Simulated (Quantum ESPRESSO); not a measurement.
```
BiCs2InI6
1.0
    0.00000     6.35454     6.35454
    6.35454     0.00000     6.35454
    6.35454     6.35454     0.00000
Cs In Bi I
2 1 1 6
Direct
  0.75000   0.75000   0.75000
  0.25000   0.25000   0.25000
  0.50000   0.50000   0.50000
  0.00000   0.00000   0.00000
  0.75596   0.24404   0.24404
  0.24404   0.75596   0.75596
  0.24404   0.75596   0.24404
  0.75596   0.24404   0.75596
  0.24404   0.24404   0.75596
  0.75596   0.75596   0.24404
```
The cell comes from the Materials Project (a computed structure). It is Cs2InBiI6 in Fm-3m; whether this form has been observed was not checked. Stability against distortions was not tested.

A lattice sum over point charges, one formal value an element (Cs +1, In +1, Bi +3, I -1), with no Sternheimer factor, costs far less than a self-consistent run. Taken along the main axis of each site's self-consistent tensor, it gives:

```tsv
site	V along that axis, point charges (a.u.)
I (atoms 5, 6, 7, 8, 9, 10)	0.026
```

How do the values of a PBE PAW density (pw.x of a modified build of Quantum ESPRESSO, JTH datasets) with the all-electron reconstruction of Petrilli and co-workers compare?


```
site  Vzz, PAW (a.u.)  PAW over point charges
----  ---------------  ----------------------
I               4.380                     170
```
  Cores are frozen. I had no test against all-electron runs. Spin–orbit coupling is left out, a limit on I.
